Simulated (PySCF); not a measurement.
Gas-phase reaction: 2 Si2H6 + 2 C3H4 (allene) + C2H4 → 4 vinylsilane

Method: PySCF energies plus ideal-gas RRHO corrections (1 bar). † marks an energy on the PBE0/def2-TZVP geometry and frequencies; other levels use their own. MP2 and CCSD(T) freeze the core. 6-31G* has spherical d functions here. All species are closed-shell singlets. B3LYP is the form with VWN-RPA correlation. MP2 isn't extrapolated to the basis-set limit. CCSD(T) isn't extrapolated to the basis-set limit.

```tsv
level	ΔH°(298 K), kJ
B3LYP/6-31G*	[?]
B3LYP/def2-TZVP†	[?]
BLYP/def2-TZVP†	-141
CCSD(T)/def2-SVP†	-199
HF/6-31G*	-209
HF/def2-TZVP†	-205
MP2/def2-TZVPP†	[?]
PBE/def2-SVP	-152
PBE0/def2-QZVP†	-177
PBE0/def2-SVP†	-177
ωB97X-V/def2-TZVP†	[?]
```

Task: Some entries are withheld; supply them.

Result: 
- B3LYP/6-31G*, ΔH°(298 K), kJ: -168
- B3LYP/def2-TZVP†, ΔH°(298 K), kJ: -166
- MP2/def2-TZVPP†, ΔH°(298 K), kJ: -231
- ωB97X-V/def2-TZVP†, ΔH°(298 K), kJ: -203
